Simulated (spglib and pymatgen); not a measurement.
Mg$_{2}$ZnSb$_{2}$: a form to analyse

A powder of Mg2ZnSb2 is trigonal.

Simulated powder pattern, Cu Kα, λ = 1.54184 Å (kinematic, ideal powder, no thermal factors, no anomalous dispersion; the 18 strongest lines at most, above 1 %, up to 2θ = 90°):

| 2θ (°) | I/Imax (%) |
|---|---|
| 23.15 | 60 |
| 24.50 | 37 |
| 26.23 | 100 |
| 33.96 | 77 |
| 40.67 | 81 |
| 44.21 | 65 |
| 47.31 | 8.7 |
| 48.05 | 35 |
| 49.04 | 18 |
| 53.99 | 20 |
| 61.62 | 24 |
| 65.54 | 15 |
| 69.11 | 15 |
| 69.73 | 18 |
| 74.00 | 13 |
| 76.47 | 25 |
| 78.72 | 8.6 |
| 83.39 | 9.0 |

Q: Index the lines and give the lattice centring and cell parameters.

A: Centring P, a = 4.4372 Å, b = 4.4372 Å, c = 7.2655 Å, α = 90.00°, β = 90.00°, γ = 120.00°. Lines: 23.15° (1 0 -1 0), 24.50° (0002), 26.23° (0 1 -1 1)+(1 0 -1 1), 33.96° (0 1 -1 2)+(1 0 -1 2), 40.67° (1 1 -2 0), 44.21° (1 0 -1 3)+(0 1 -1 3), 47.31° (2 0 -2 0), 48.05° (1 1 -2 2), 49.04° (2 0 -2 1)+(0 2 -2 1), 53.99° (2 0 -2 2)+(0 2 -2 2), 61.62° (0 2 -2 3)+(2 0 -2 3), 65.54° (1 2 -3 1)+(2 1 -3 1), 69.11° (1 0 -1 5)+(0 1 -1 5), 69.73° (1 2 -3 2)+(2 1 -3 2), 74.00° (3 0 -3 0), 76.47° (2 1 -3 3)+(1 2 -3 3), 78.72° (1 1 -2 5), 83.39° (0 2 -2 5)+(2 0 -2 5). The structure behind the pattern has space group P3m1 (No. 156); the lines alone need not fix it.

Coordinates from mp-1222152 of the Materials Project (computed, not measured). (spglib and pymatgen; tolerance 0.01 Å.)
